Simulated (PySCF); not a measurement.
Gas-phase reaction: InCH₃ + 5 C₄H₆ (butadiene) = In(CH₃)₃ + 6 C₃H₄ (cyclic)

Method: PySCF energies plus ideal-gas RRHO corrections (1 bar). † marks an energy on the PBE0/def2-TZVP geometry and frequencies; other levels use their own. CCSD(T) freezes the core. All species are closed-shell singlets. B3LYP is the form with VWN-RPA correlation. In: scalar-relativistic def2 core potential, no spin-orbit coupling. InCH₃: computed as isolated molecules; such fragments, hydroxides, amides, oligomers or adducts are transient or little studied in the gas. CCSD(T) isn't extrapolated to the basis-set limit.

B3LYP/def2-TZVP† gives ΔH°(298 K) = 1109 kJ.

### Question
What do BLYP/def2-TZVP†, CCSD(T)/def2-SVP†, PBE0/def2-TZVP give?

### Answer
BLYP/def2-TZVP†: 1121 kJ; CCSD(T)/def2-SVP†: 1061 kJ; PBE0/def2-TZVP: 1005 kJ. For scale, ΔH°(298 K) is 1109 kJ at this level, 1008 kJ at ωB97M-V/def2-TZVP†, and runs from 951 to 1152 kJ over the 15 levels computed.
